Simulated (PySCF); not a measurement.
Gas-phase reaction: 3 B₂O → B₂O₃ + 4 B

Method: PySCF energies plus ideal-gas RRHO corrections (1 bar). The comparison is the NASA 1993 polynomial table, which mixes measured and estimated data. After a fit of one offset per element over all species, the range-separated, M06-2X, PBE0/def2-QZVP and CCSD(T)/def2-TZVPP enthalpies, where run, lie to one side of the table for B₂O (+77 kJ/mol): a fault of the table's entry, another state or a shared error of the levels is possible; this was not checked at source. † marks an energy on the PBE0/def2-TZVP geometry and frequencies. MP2 freezes the core. Open shells (unrestricted): B (multiplicity 2); the rest are closed-shell singlets. Spin-orbit splitting is ignored; it lowers the true energy and changes the entropy of B. For this reaction the table lies outside the span of B3LYP, CCSD(T), M06-2X, MP2, PBE0, r2SCAN, ωB97M-V, ωB97X-V in their largest bases here; which side is off was not settled. MP2 isn't extrapolated to the basis-set limit. Strong static correlation: B₂O. The table's entry may be an old estimate for B₂O, B₂O₃ (not checked at source).

LDA/def2-TZVP† gives ΔH°(298 K) = 1007.5 kJ.

Question: What does MP2/def2-TZVPP† give, and where does the table lie?

Answer: MP2/def2-TZVPP†: 868.6 kJ. Table: 1115.3 kJ.
